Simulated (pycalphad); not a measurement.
Source of the numbers: pycalphad with the COST 507 light-alloy database (1999); pressure 1 atm. The data set is of 1999 and partly superseded. Phase fractions are per mole of atoms.

Task: Give the equilibrium state of Sn-0.07291Al (wt.%) at 147 °C.

Result: 
```
T = 420.00 K, P = 101325 Pa, N = 1 mol of atoms
G = -22085 J/mol, H = 3494 J/mol, S = 60.90 J/(mol K)  (SER reference)
chemical potentials (J/mol): Sn -22116, Al -12435
phase             fraction      x(Sn)      x(Al)
BCT_A5              0.9999     0.9969     0.0031
FCC_A1              0.0001   3.64e-06     1.0000
```

FCC_A1 is fcc; BCT_A5 is bct (Sn).
